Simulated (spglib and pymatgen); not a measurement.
Space group P2₁/c (No. 14); a = 11.1650 Å, b = 6.6022 Å, c = 10.6178 Å, α = γ = 90.00°, β = 110.78°

```csv
atom,site,symmetry,x,y,z
Rb,4e,1,0.1004,0.8104,0.2258
Rb,4e,1,0.1080,0.2995,0.0981
Rb,4e,1,0.3442,0.1282,0.4409
Rb,4e,1,0.5716,0.0706,0.2145
Fe,4e,1,0.2626,0.8808,0.0213
O,4e,1,0.1563,0.4588,0.3890
O,4e,1,0.1689,0.6526,0.0067
O,4e,1,0.3093,0.0404,0.1685
O,4e,1,0.4118,0.7767,0.0297
```

Task: Do the factor-group analysis of the Γ-point phonons.

Result: Point group 2/m, 36 atoms in the primitive cell, 108 modes. Γ = 27Ag + 27Bg + 27Au + 27Bu. Acoustic: Au + 2Bu. IR active: 26Au + 25Bu. Raman active: 27Ag + 27Bg. Silent: none. (Labels as in phonopy's character tables, standard setting.)

Task: Which tensor components does the point group allow?

Result: 
```
Item                                                                                                        Result
------------------------  ----------------------------------------------------------------------------------------
Point group                                                                                                    2/m
Centre of inversion                                                                                            yes
Chiral (Sohncke) group                                                                                          no
Spontaneous polarisation                                                                                 forbidden
Dielectric tensor                                                       4 independent; non-zero ε11, ε22, ε33, ε13
Piezoelectric tensor                                                                                      all zero
Elastic tensor            13 independent; non-zero C11, C12, C13, C15, C22, C23, C25, C33, C35, C44, C46, C55, C66
```

(Cartesian frame: b along y, a along x; Voigt indices.)

The structure is the DFT-relaxed one (GGA, GGA+U or r2SCAN) of Materials Project entry mp-828605. Analysis: spglib and pymatgen, 0.01 Å.
